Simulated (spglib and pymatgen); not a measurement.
```
CELL_PARAMETERS angstrom
      5.48381    -3.68446     0.00000
      5.48381     3.68446     0.00000
      0.00000     0.00000     7.52892
ATOMIC_POSITIONS crystal
  Nd 0.09196 0.46732 0.75000
  Nd 0.90804 0.53268 0.25000
  Nd 0.46732 0.09196 0.25000
  Nd 0.53268 0.90804 0.75000
  Nd 0.00000 0.00000 0.50000
  Nd 0.00000 0.00000 0.00000
  Ru 0.50000 0.50000 0.50000
  Ru 0.50000 0.50000 0.00000
  O  0.41703 0.58297 0.75000
  O  0.58297 0.41703 0.25000
  O  0.89878 0.83898 0.75000
  O  0.10122 0.16102 0.25000
  O  0.83898 0.89878 0.25000
  O  0.16102 0.10122 0.75000
  O  0.80928 0.44100 0.95845
  O  0.19072 0.55900 0.04155
  O  0.19072 0.55900 0.45845
  O  0.80928 0.44100 0.54155
  O  0.44100 0.80928 0.04155
  O  0.55900 0.19072 0.95845
  O  0.55900 0.19072 0.54155
  O  0.44100 0.80928 0.45845
```

Give the reciprocal lattice vectors (with 2π) and the volume of the Brillouin zone.

rows in 1/Å:
```
 0.5729  -0.8527   0.0000
 0.5729   0.8527   0.0000
 0.0000   0.0000   0.8345
```

Zone volume 0.8153 Å⁻³.

Reduce the Γ-centred 6×6×5 Monkhorst–Pack mesh by symmetry and time reversal: how many points are left?

39 of 180.

Structure: Materials Project mp-17753, relaxed with DFT. Worked out with spglib and pymatgen to 0.01 Å.
